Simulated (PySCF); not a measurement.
Gas-phase reaction: 6 HPO2 = 4 HPO3 + PH2 + P

Method: PySCF energies plus ideal-gas RRHO corrections (1 bar). † marks an energy on the PBE0/def2-TZVP geometry and frequencies; other levels use their own. CCSD(T) freezes the core. 6-31G* has spherical d functions here. Open shells (unrestricted): PH2 (multiplicity 2), P (multiplicity 4); the rest are closed-shell singlets. HPO2, HPO3, PH2: computed as isolated molecules; such fragments, hydroxides, amides, oligomers or adducts are transient or little studied in the gas. CCSD(T) isn't extrapolated to the basis-set limit.

HF/6-31G* gives ΔH°(298 K) = 189 kJ.

Task: What do CCSD(T)/def2-SVP†, PBE0/def2-QZVP†, PBE0/def2-TZVP give?

Result: CCSD(T)/def2-SVP†: 420 kJ; PBE0/def2-QZVP†: 366 kJ; PBE0/def2-TZVP: 354 kJ. For scale, ΔH°(298 K) is 189 kJ at this level, 461 kJ at ωB97M-V/def2-TZVP†, and runs from 161 to 754 kJ over the 20 levels computed († marks an energy on the PBE0/def2-TZVP geometry).
